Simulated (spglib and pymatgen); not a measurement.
Space group Pbam (No. 55); a = 10.9612 Å, b = 15.3863 Å, c = 3.6002 Å, α = 90.00°, β = 90.00°, γ = 90.00°

| atom | site | symmetry | x | y | z |
|---|---|---|---|---|---|
| Nb | 4h | ..m | 0.2048 | 0.1201 | 0.5000 |
| Pd | 2a | ..2/m | 0.0000 | 0.0000 | 0.0000 |
| Pd | 4g | ..m | 0.3673 | 0.2202 | 0.0000 |
| Se | 4g | ..m | 0.2755 | 0.4960 | 0.0000 |
| Se | 4g | ..m | 0.0357 | 0.1568 | 0.0000 |
| Se | 4h | ..m | 0.2410 | 0.2849 | 0.5000 |
| Se | 4h | ..m | 0.4400 | 0.1221 | 0.5000 |

Question: List all atoms of the conventional cell.

Answer: 26 atoms, in fractional coordinates:

| atom | x | y | z |
|---|---|---|---|
| Nb | 0.2048 | 0.1201 | 0.5000 |
| Nb | 0.2952 | 0.6201 | 0.5000 |
| Nb | 0.7048 | 0.3799 | 0.5000 |
| Nb | 0.7952 | 0.8799 | 0.5000 |
| Pd | 0.0000 | 0.0000 | 0.0000 |
| Pd | 0.5000 | 0.5000 | 0.0000 |
| Pd | 0.1327 | 0.7202 | 0.0000 |
| Pd | 0.3673 | 0.2202 | 0.0000 |
| Pd | 0.6327 | 0.7798 | 0.0000 |
| Pd | 0.8673 | 0.2798 | 0.0000 |
| Se | 0.2245 | 0.9960 | 0.0000 |
| Se | 0.2755 | 0.4960 | 0.0000 |
| Se | 0.7245 | 0.5040 | 0.0000 |
| Se | 0.7755 | 0.0040 | 0.0000 |
| Se | 0.0357 | 0.1568 | 0.0000 |
| Se | 0.4643 | 0.6568 | 0.0000 |
| Se | 0.5357 | 0.3432 | 0.0000 |
| Se | 0.9643 | 0.8432 | 0.0000 |
| Se | 0.2410 | 0.2849 | 0.5000 |
| Se | 0.2590 | 0.7849 | 0.5000 |
| Se | 0.7410 | 0.2151 | 0.5000 |
| Se | 0.7590 | 0.7151 | 0.5000 |
| Se | 0.0600 | 0.6221 | 0.5000 |
| Se | 0.4400 | 0.1221 | 0.5000 |
| Se | 0.5600 | 0.8779 | 0.5000 |
| Se | 0.9400 | 0.3779 | 0.5000 |

Structure: Materials Project mp-504898, relaxed with DFT. (spglib and pymatgen; tolerance 0.01 Å.)
